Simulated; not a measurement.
By hand: formation energy of FeI2 (CdI2 type, P-3m1) from the elements

We look at the formation energy of FeI2 (CdI2 type, P-3m1) from the elements. Reaction: 2 I (Cmce) + Fe (bcc) → FeI2 (CdI2 type). The sign is products less reactants. The value is per atom of the solid.

FeI2 (CdI2 type, P-3m1), 3 atoms in the cell; metallic (partly filled levels) with PBE; spin state with PBE: net moment 4.0 μB a cell. Conventional cell: a = b = 3.966 Å, c = 6.672 Å, α = β = 90.00°, γ = 120.00°.

Fe (bcc, Im-3m), 1 atom in the cell; spin state with PBE: net moment 2.1 μB a cell.

Setting: static, neutral cells (PAW) whose structures rest at the PBE+D3(BJ) level. The program runs with its default PAW set. Other levels take these structures. The lattices are those relaxed with PBE+D3(BJ), so at other levels the solids can be strained, which adds to the spread. A dispersion term (D3(BJ), or D4 for r2SCAN) was computed beside these levels and is taken off wherever the name lacks it. The PAW files were made for PBE and serve at the other functionals too. Space groups of crystals are read within 0.01 Å. The runs are scalar-relativistic, without spin-orbit coupling. No Hubbard U is applied. Spin states are those reached from the starting moments, not proven ground states. Where moments are parallel, another order may lie lower.

Total energies of the cells in eV, at zero smearing width. They compare only within one column; the weights balance every element.

```json
[
 {"cell": "FeI2 (CdI2 type)", "atoms": "3", "weight": "+2", "PBE": "-19506.52511", "PBEsol": "-19313.53482"},
 {"cell": "I (Cmce)", "atoms": "4", "weight": "−1", "PBE": "-30051.49484", "PBEsol": "-29729.14341"},
 {"cell": "Fe (bcc)", "atoms": "1", "weight": "−2", "PBE": "-4480.48025", "PBEsol": "-4448.84456"}
]
```

PBE: 2 × (-19506.52511) − (-30051.49484) − 2 × (-4480.48025) = -0.595 eV; dividing by 6 atoms gives -0.10 eV/atom.

PBEsol: 2 × (-19313.53482) − (-29729.14341) − 2 × (-4448.84456) = -0.237 eV; dividing by 6 atoms gives -0.04 eV/atom.

What follows from the PBE value: A formula unit of FeI2 has 3 atoms, so it forms with -0.0991 × 3 = -0.297 eV, or -28.7 kJ/mol at 96.485 kJ/mol per eV.
